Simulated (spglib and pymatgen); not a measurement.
Space group Fd-3m, origin choice 1 (No. 227); a = 7.122 Å, b = 7.122 Å, c = 7.122 Å, α = 90.00°, β = 90.00°, γ = 90.00°

| atom | site | symmetry | x | y | z |
|---|---|---|---|---|---|
| Ce | 8b | -43m | 0.5000 | 0.5000 | 0.5000 |
| Ni | 16c | .-3m | 0.1250 | 0.1250 | 0.1250 |

**Question.** Generate every atomic position in the conventional cell.

**Answer.** 24 atoms, in fractional coordinates:

```tsv
atom	x	y	z
Ce	0.0000	0.0000	0.5000
Ce	0.0000	0.5000	0.0000
Ce	0.2500	0.2500	0.7500
Ce	0.2500	0.7500	0.2500
Ce	0.5000	0.0000	0.0000
Ce	0.5000	0.5000	0.5000
Ce	0.7500	0.2500	0.2500
Ce	0.7500	0.7500	0.7500
Ni	0.1250	0.1250	0.1250
Ni	0.1250	0.3750	0.3750
Ni	0.1250	0.6250	0.6250
Ni	0.1250	0.8750	0.8750
Ni	0.3750	0.1250	0.3750
Ni	0.3750	0.3750	0.1250
Ni	0.3750	0.6250	0.8750
Ni	0.3750	0.8750	0.6250
Ni	0.6250	0.1250	0.6250
Ni	0.6250	0.3750	0.8750
Ni	0.6250	0.6250	0.1250
Ni	0.6250	0.8750	0.3750
Ni	0.8750	0.1250	0.8750
Ni	0.8750	0.3750	0.6250
Ni	0.8750	0.6250	0.3750
Ni	0.8750	0.8750	0.1250
```

Structure: Materials Project mp-1654, relaxed with DFT. By spglib and pymatgen, symprec 0.01 Å.
